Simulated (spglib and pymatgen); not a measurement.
Space group R-3, hexagonal axes (No. 148); a = 5.4997 Å, b = 5.4997 Å, c = 14.3440 Å, α = 90.00°, β = 90.00°, γ = 120.00°

```tsv
atom	site	symmetry	x	y	z
Nb	3b	-3.	0.0000	0.0000	0.5000
Fe	3a	-3.	0.0000	0.0000	0.0000
F	18f	1	0.0071	0.4163	0.2489
```

**Question.** List the strongest reflections for Mo Kα radiation (λ = 0.71073 Å).

**Answer.** Simulated powder pattern, Mo Kα, λ = 0.71073 Å (kinematic, ideal powder, no thermal factors, no anomalous dispersion; the 30 strongest lines at most, above 1 %, up to 2θ = 45°):

```json
[
 {"2θ (°)": "8.52", "I/Imax (%)": "2.2", "hkl": "(0003)"},
 {"2θ (°)": "9.02", "I/Imax (%)": "6.1", "hkl": "(1 0 -1 1)"},
 {"2θ (°)": "10.28", "I/Imax (%)": "100", "hkl": "(0 1 -1 2)"},
 {"2θ (°)": "14.25", "I/Imax (%)": "21", "hkl": "(1 0 -1 4)"},
 {"2θ (°)": "14.85", "I/Imax (%)": "13", "hkl": "(1 1 -2 0)"},
 {"2θ (°)": "17.15", "I/Imax (%)": "11", "hkl": "(2 -1 -1 3)+(1 1 -2 3)"},
 {"2θ (°)": "18.09", "I/Imax (%)": "4.5", "hkl": "(2 0 -2 2)"},
 {"2θ (°)": "20.64", "I/Imax (%)": "24", "hkl": "(0 2 -2 4)"},
 {"2θ (°)": "22.72", "I/Imax (%)": "29", "hkl": "(2 -1 -1 6)+(1 1 -2 6)"},
 {"2θ (°)": "22.95", "I/Imax (%)": "2.4", "hkl": "(3 -1 -2 1)+(2 1 -3 1)"},
 {"2θ (°)": "23.49", "I/Imax (%)": "18", "hkl": "(3 -2 -1 2)+(1 2 -3 2)"},
 {"2θ (°)": "24.45", "I/Imax (%)": "4.8", "hkl": "(0 1 -1 8)"},
 {"2θ (°)": "25.52", "I/Imax (%)": "10", "hkl": "(3 -1 -2 4)+(2 1 -3 4)"},
 {"2θ (°)": "25.87", "I/Imax (%)": "9.0", "hkl": "(3 0 -3 0)"},
 {"2θ (°)": "28.73", "I/Imax (%)": "8.2", "hkl": "(2 0 -2 8)"},
 {"2θ (°)": "29.96", "I/Imax (%)": "4.1", "hkl": "(2 2 -4 0)"},
 {"2θ (°)": "29.99", "I/Imax (%)": "4.7", "hkl": "(1 0 -1 10)"},
 {"2θ (°)": "31.17", "I/Imax (%)": "3.7", "hkl": "(0 3 -3 6)+(3 0 -3 6)"},
 {"2θ (°)": "31.75", "I/Imax (%)": "9.6", "hkl": "(4 -1 -3 2)+(3 1 -4 2)"},
 {"2θ (°)": "32.49", "I/Imax (%)": "4.8", "hkl": "(1 2 -3 8)+(3 -2 -1 8)"},
 {"2θ (°)": "33.32", "I/Imax (%)": "2.7", "hkl": "(4 -3 -1 4)+(1 3 -4 4)"},
 {"2θ (°)": "34.69", "I/Imax (%)": "3.9", "hkl": "(2 2 -4 6)+(4 -2 -2 6)"},
 {"2θ (°)": "35.22", "I/Imax (%)": "2.2", "hkl": "(0 4 -4 2)"},
 {"2θ (°)": "36.94", "I/Imax (%)": "4.0", "hkl": "(2 1 -3 10)+(3 -1 -2 10)"},
 {"2θ (°)": "39.75", "I/Imax (%)": "4.4", "hkl": "(3 2 -5 4)+(5 -2 -3 4)"},
 {"2θ (°)": "39.99", "I/Imax (%)": "2.2", "hkl": "(1 4 -5 0)+(4 1 -5 0)"},
 {"2θ (°)": "42.90", "I/Imax (%)": "3.2", "hkl": "(4 -3 -1 10)+(1 3 -4 10)"},
 {"2θ (°)": "43.69", "I/Imax (%)": "2.8", "hkl": "(3 0 -3 12)+(0 3 -3 12)"},
 {"2θ (°)": "43.78", "I/Imax (%)": "4.6", "hkl": "(4 1 -5 6)+(5 -4 -1 6)"},
 {"2θ (°)": "44.77", "I/Imax (%)": "2.8", "hkl": "(5 -3 -2 8)+(2 3 -5 8)"}
]
```

Structure: Materials Project mp-541138, relaxed with DFT. Analysis: spglib and pymatgen, 0.01 Å.
